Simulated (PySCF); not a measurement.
Gas-phase reaction: 2 PbF2 + 6 O ⇌ Pb2O2 + 4 FO

Computed with PySCF and rigid-rotor harmonic-oscillator thermochemistry at 1 bar. † marks an energy on the PBE0/def2-TZVP geometry and frequencies. MP2 and CCSD(T) freeze the core. Open shells (unrestricted): O (multiplicity 3, electronic degeneracy 9), FO (multiplicity 2, electronic degeneracy 4); the rest are closed-shell singlets. Spin-orbit splitting is ignored; it lowers the true energy and changes the entropy of O, FO. Pb: scalar-relativistic def2 core potential, no spin-orbit coupling. Pb2O2: computed as isolated molecules; such fragments, hydroxides, amides, oligomers or adducts are transient or little studied in the gas. MP2 isn't extrapolated to the basis-set limit; its ΔH°(298 K) is -112.7 kJ in def2-SVP and -226.5 kJ in def2-TZVPP. CCSD(T) isn't extrapolated to the basis-set limit; its ΔH°(298 K) is -96.5 kJ in def2-SVP and -186.2 kJ in def2-TZVPP. The harmonic model lacks anharmonicity and excited electronic states, which grow with temperature; levels with a mode under 35 cm⁻¹ are left out. Soft modes under 120 cm⁻¹ make the harmonic entropy rough for Pb2O2. Warning, large T1 diagnostic: Pb2O2 (CCSD(T)/def2-TZVPP†).

ΔH° and ΔS° at 298 K: CCSD(T)/def2-TZVPP† -186 kJ, -355 J/K; HF/def2-TZVP† 850 kJ, -355 J/K; MP2/def2-TZVPP† -226 kJ, -355 J/K.

Q: With the heat capacities included, give log10 K (1 bar) at 500, 600, 800, 1600, 2000 K from CCSD(T)/def2-TZVPP†, HF/def2-TZVP†, MP2/def2-TZVPP†.

A: 
```tsv
T (K)	CCSD(T)/def2-TZVPP†	HF/def2-TZVP†	MP2/def2-TZVPP†
500	0.7	-107.5	4.9
600	-2.7	-92.9	0.8
800	-7.0	-74.6	-4.3
1600	-13.6	-47.4	-12.3
2000	-15.0	-42.0	-13.9
```
